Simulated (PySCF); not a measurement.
Gas-phase reaction: 2 AlF3.NH3 + NH2 = 2 AlH + 6 HF + 3 N

Energies from PySCF, thermal terms from the rigid-rotor harmonic-oscillator model, ideal gas at 1 bar. † marks an energy on the PBE0/def2-TZVP geometry and frequencies. MP2 and CCSD(T) freeze the core. Open shells (unrestricted): NH2 (multiplicity 2), N (multiplicity 4); the rest are closed-shell singlets. B3LYP is the form with VWN-RPA correlation. Adducts (AlF3.NH3) have no counterpoise correction, and HF, PBE, BLYP, B3LYP and PBE0 lack dispersion. AlF3.NH3: computed as isolated molecules; such fragments, hydroxides, amides, oligomers or adducts are transient or little studied in the gas. MP2 isn't extrapolated to the basis-set limit; its ΔH°(298 K) is 2888.9 kJ in def2-SVP and 2934.0 kJ in def2-TZVPP. CCSD(T) isn't extrapolated to the basis-set limit; its ΔH°(298 K) is 2766.1 kJ in def2-SVP and 2815.6 kJ in def2-TZVPP. The harmonic model lacks anharmonicity and excited electronic states, which grow with temperature; levels with a mode under 35 cm⁻¹ are left out. Soft modes under 120 cm⁻¹ make the harmonic entropy rough for AlF3.NH3.

| level | ΔE electronic, kJ | ΔH°(298 K), kJ | ΔS°(298 K), J/K | ΔG°(1400 K), kJ |
|---|---|---|---|---|
| B3LYP/def2-TZVP† | 3023 | 2930 | 981 | 1542 |
| BLYP/def2-TZVP† | 3015 | 2922 | 981 | 1534 |
| CCSD(T)/def2-SVP† | 2859 | 2766 | 981 | 1378 |
| M06-2X/def2-TZVP† | 3062 | 2969 | 981 | 1581 |
| MP2/def2-TZVPP† | 3027 | 2934 | 981 | 1546 |
| PBE0/def2-SVP† | 3094 | 3001 | 981 | 1613 |
| r2SCAN/def2-TZVP† | 3108 | 3015 | 981 | 1627 |
| ωB97X-V/def2-TZVP† | 3090 | 2997 | 981 | 1609 |
ΔH° is lowest at CCSD(T)/def2-SVP† and highest at r2SCAN/def2-TZVP†. No reference value is set beside these.
